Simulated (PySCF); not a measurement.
Gas-phase reaction: 2 H₃SiSiCl₃ → 4 SiHCl + H₂ + 2 Cl

Energies from PySCF, thermal terms from the rigid-rotor harmonic-oscillator model, ideal gas at 1 bar. † marks an energy on the PBE0/def2-TZVP geometry and frequencies; other levels use their own. MP2 freezes the core. 6-31G* has spherical d functions here. Open shells (unrestricted): Cl (multiplicity 2, electronic degeneracy 6); the rest are closed-shell singlets. Spin-orbit splitting is ignored; it lowers the true energy and changes the entropy of Cl. H₃SiSiCl₃, SiHCl: computed as isolated molecules; such fragments, hydroxides, amides, oligomers or adducts are transient or little studied in the gas. MP2 isn't extrapolated to the basis-set limit; its ΔH°(298 K) is 1369.8 kJ in def2-SVP and 1443.1 kJ in def2-TZVPP. The harmonic model lacks anharmonicity and excited electronic states, which grow with temperature; levels with a mode under 35 cm⁻¹ are left out. Internal rotation in H₃SiSiCl₃ is treated as a harmonic vibration of one conformer, which makes the entropy rough.

ΔH° and ΔS° at 298 K: BLYP/def2-TZVP† 1209 kJ, 719 J/K; HF/6-31G* 1126 kJ, 734 J/K; M06-2X/def2-TZVP† 1358 kJ, 719 J/K; MP2/def2-SVP† 1370 kJ, 719 J/K; MP2/def2-TZVPP† 1443 kJ, 719 J/K; PBE/def2-SVP 1376 kJ, 718 J/K.

Task: With the heat capacities included, give log10 K (1 bar) at 1000, 1200, 1600, 1800, 2000 K from BLYP/def2-TZVP†, HF/6-31G*, M06-2X/def2-TZVP†, MP2/def2-SVP†, MP2/def2-TZVPP†, PBE/def2-SVP.

Result: 
```json
[
 {"T (K)": "1000", "BLYP/def2-TZVP†": "-26.1", "HF/6-31G*": "-20.9", "M06-2X/def2-TZVP†": "-33.9", "MP2/def2-SVP†": "-34.5", "MP2/def2-TZVPP†": "-38.3", "PBE/def2-SVP": "-34.9"},
 {"T (K)": "1200", "BLYP/def2-TZVP†": "-15.8", "HF/6-31G*": "-11.3", "M06-2X/def2-TZVP†": "-22.3", "MP2/def2-SVP†": "-22.8", "MP2/def2-TZVPP†": "-26.0", "PBE/def2-SVP": "-23.2"},
 {"T (K)": "1600", "BLYP/def2-TZVP†": "-3.1", "HF/6-31G*": "0.6", "M06-2X/def2-TZVP†": "-7.9", "MP2/def2-SVP†": "-8.3", "MP2/def2-TZVPP†": "-10.7", "PBE/def2-SVP": "-8.6"},
 {"T (K)": "1800", "BLYP/def2-TZVP†": "1.1", "HF/6-31G*": "4.5", "M06-2X/def2-TZVP†": "-3.2", "MP2/def2-SVP†": "-3.5", "MP2/def2-TZVPP†": "-5.7", "PBE/def2-SVP": "-3.8"},
 {"T (K)": "2000", "BLYP/def2-TZVP†": "4.5", "HF/6-31G*": "7.6", "M06-2X/def2-TZVP†": "0.6", "MP2/def2-SVP†": "0.3", "MP2/def2-TZVPP†": "-1.7", "PBE/def2-SVP": "0.0"}
]
```
